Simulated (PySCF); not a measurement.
C₂H₂ (SMILES [C]=C), singlet, at a GFN2-xTB geometry; MP2/def2-SVPD in PySCF.

Here is a job for PySCF.
```python
from pyscf import gto, scf, mp

mol = gto.M(
    atom='''
C    -0.42358987    0.04211197    0.18653528
C     0.74588654   -0.07415368   -0.32846431
H    -0.65829888    0.73527653    0.98225098
H    -1.27548111   -0.54302623   -0.13067682
''',
    basis='def2-svpd',
    verbose=4,
)

mf = scf.RHF(mol)
mf.kernel()

pt = mp.MP2(mf, frozen=2)
pt.kernel()
print('E(MP2) = %.10f' % pt.e_tot)
```

Problem. Write the output that PySCF gives for this input, abridged.

Solution. 
```
PySCF version 2.14.0

[INPUT] verbose = 4
[INPUT] num. atoms = 4
[INPUT] num. electrons = 14
[INPUT] charge = 0
[INPUT] spin (= nelec alpha-beta = 2S) = 0
[INPUT] symmetry False subgroup None
[INPUT] Mole.unit = angstrom
[INPUT] Symbol           X                Y                Z      unit          X                Y                Z       unit  Magmom
[INPUT]  1 C     -0.423589870000   0.042111970000   0.186535280000 AA   -0.800468843440   0.079580089866   0.352500591769 Bohr   0.0
[INPUT]  2 C      0.745886540000  -0.074153680000  -0.328464310000 AA    1.409521280599  -0.140130146329  -0.620707587594 Bohr   0.0
[INPUT]  3 H     -0.658298880000   0.735276530000   0.982250980000 AA   -1.244004591308   1.389471267521   1.856185337786 Bohr   0.0
[INPUT]  4 H     -1.275481110000  -0.543026230000  -0.130676820000 AA   -2.410309974956  -1.026170853155  -0.246943400629 Bohr   0.0

nuclear repulsion = 24.0605294324508
number of shells = 24
number of NR pGTOs = 80
number of NR cGTOs = 56
basis = def2-svpd
ecp = {}

******** <class 'pyscf.scf.hf.RHF'> ********
method = RHF
initial guess = minao
damping factor = 0
level_shift factor = 0
DIIS = <class 'pyscf.scf.diis.CDIIS'>
diis_start_cycle = 1
diis_space = 8
diis_damp = 0
SCF conv_tol = 1e-09
SCF conv_tol_grad = None
SCF max_cycles = 50
direct_scf = True
direct_scf_tol = 1e-13
Set gradient conv threshold to 3.16228e-05
Initial guess from minao.
init E= -76.7560880810969
  HOMO = -0.271969907932708  LUMO = -0.0575590401580608  gap/eV = 5.83442
cycle= 1 E= -76.6782780682643  delta_E= 0.0778  |g|= 0.241  |ddm|= 2.08
  HOMO = -0.4374525864906  LUMO = 0.0339564191977453  gap/eV = 12.82769
cycle= 2 E= -76.7029989708562  delta_E= -0.0247  |g|= 0.0673  |ddm|= 0.406
  HOMO = -0.414619545371708  LUMO = 0.0642994200245797  gap/eV = 13.03205
cycle= 3 E= -76.7058888027602  delta_E= -0.00289  |g|= 0.0215  |ddm|= 0.159
  HOMO = -0.421249379409519  LUMO = 0.0592542592462562  gap/eV = 13.07517
cycle= 4 E= -76.7061988448425  delta_E= -0.00031  |g|= 0.00782  |ddm|= 0.0624
  HOMO = -0.421025278113648  LUMO = 0.0610445991427166  gap/eV = 13.11779
cycle= 5 E= -76.7062443027584  delta_E= -4.55e-05  |g|= 0.00263  |ddm|= 0.016
  HOMO = -0.420549060824186  LUMO = 0.0614030536100523  gap/eV = 13.11459
cycle= 6 E= -76.7062515791536  delta_E= -7.28e-06  |g|= 0.00136  |ddm|= 0.00579
  HOMO = -0.420741534321201  LUMO = 0.061524645714039  gap/eV = 13.12313
cycle= 7 E= -76.7062531191442  delta_E= -1.54e-06  |g|= 0.000327  |ddm|= 0.00494
  HOMO = -0.420741096384276  LUMO = 0.0615635930714289  gap/eV = 13.12418
cycle= 8 E= -76.7062532072427  delta_E= -8.81e-08  |g|= 6.76e-05  |ddm|= 0.00188
  HOMO = -0.420740512133174  LUMO = 0.0615725557613054  gap/eV = 13.12441
cycle= 9 E= -76.7062532094386  delta_E= -2.2e-09  |g|= 5.34e-06  |ddm|= 0.000234
  HOMO = -0.420740187913719  LUMO = 0.0615727972331919  gap/eV = 13.12440
cycle= 10 E= -76.7062532094569  delta_E= -1.83e-11  |g|= 7.96e-07  |ddm|= 2.19e-05
  HOMO = -0.420740015817618  LUMO = 0.0615728927139556  gap/eV = 13.12440
Extra cycle  E= -76.7062532094575  delta_E= -5.97e-13  |g|= 2.91e-07  |ddm|= 3.29e-06
converged SCF energy = -76.7062532094575

******** <class 'pyscf.mp.mp2.RMP2'> ********
nocc = 5, nmo = 54
frozen orbitals 2
E(RMP2) = -76.9458810349334  E_corr = -0.239627825475948
E(SCS-RMP2) = -76.948159835271  E_corr = -0.241906625813502
E_corr(same-spin) = -0.0526693439511182
E_corr(oppo-spin) = -0.18695848152483
E(MP2) = -76.9458810349
```
